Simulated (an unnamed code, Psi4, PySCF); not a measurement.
FSi, charge +1, singlet, at a GFN2-xTB geometry (a state made from the parent by changing its charge). Base run: MP2/STO-3G (PySCF).

PySCF was given this input:
```python
from pyscf import gto, scf, mp

mol = gto.Mole()
mol.atom = '''
    Si   -0.00000000   -0.00000000   -0.60522188
    F     0.00000000    0.00000000    0.94145625
'''
mol.basis = 'sto-3g'
mol.charge = 1
mol.verbose = 4
mol.build()

mf = scf.RHF(mol)
mf.kernel()

pt = mp.MP2(mf)
pt.kernel()
print('E(MP2) = %.10f' % pt.e_tot)
```

The same geometry, method and basis name were run in the unnamed code and Psi4 and PySCF, at each program's defaults and at the settings that a row names. The base is PySCF at its defaults. Differences at the defaults can come from grids, fitting, cores and function types together.

| code and settings | ΔE vs base (mEh) | basis functions | E (Eh) | SCF cycles |
|---|---|---|---|---|
| PySCF, defaults (exact integrals, spherical functions, all electrons correlated) | 0.000 | 14 | -383.51692 | 8 |
| Psi4, defaults (density fitting with its default set, spherical functions, all electrons correlated) | [?] | 14 | [?] | 9 |
| unnamed code, defaults (factorised integrals, spherical functions, frozen core) | 2.784 | 14 | -383.51414 | - |
| PySCF, frozen core | 2.782 | 14 | -383.51414 | 8 |
| Psi4, exact integrals, spherical functions, frozen core | 2.782 | 14 | -383.51414 | 9 |
| unnamed code, high accuracy, frozen core | 2.782 | 14 | -383.51414 | - |

**Question.** Fill in the missing entries.

**Answer.** 
- Psi4, defaults (density fitting with its default set, spherical functions, all electrons correlated), ΔE vs base (mEh): -0.331
- Psi4, defaults (density fitting with its default set, spherical functions, all electrons correlated), E (Eh): -383.51725
